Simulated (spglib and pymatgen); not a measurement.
```cif
data_F4LiMn
_chemical_formula_sum 'Li1 Mn1 F4'
_space_group_name_H-M_alt 'P 1'
_space_group_IT_number 1
_cell_length_a 4.52841
_cell_length_b 4.52841
_cell_length_c 3.11882
_cell_angle_alpha 92.365
_cell_angle_beta 92.365
_cell_angle_gamma 87.117
loop_
_space_group_symop_operation_xyz
  'x, y, z'
loop_
_atom_site_label
_atom_site_type_symbol
_atom_site_fract_x
_atom_site_fract_y
_atom_site_fract_z
_atom_site_occupancy
Li1 Li 0.50000 0.50000 0.00000 1
Mn1 Mn 0.00000 0.00000 0.50000 1
F1 F 0.29305 0.70695 0.50000 1
F2 F 0.70695 0.29305 0.50000 1
F3 F 0.19549 0.19549 0.96663 1
F4 F 0.80451 0.80451 0.03337 1
```

Task: Determine the space group and list the independent atoms.

Result: Monoclinic, point group 2/m, Pearson symbol mS12; the primitive cell holds 6 atoms. Sites, in one of the equivalent choices of origin:

Space group C2/m (No. 12); a = 6.563 Å, b = 6.241 Å, c = 3.119 Å, α = 90.00°, β = 93.26°, γ = 90.00°

| atom | site | symmetry | x | y | z |
|---|---|---|---|---|---|
| Li | 2b | 2/m | 0.0000 | 0.5000 | 0.0000 |
| Mn | 2c | 2/m | 0.5000 | 0.5000 | 0.5000 |
| F | 4h | 2 | 0.5000 | 0.2069 | 0.5000 |
| F | 4i | m | 0.3045 | 0.5000 | 0.0334 |

Structure: Materials Project mp-776117, relaxed with DFT. Worked out with spglib and pymatgen to 0.01 Å.
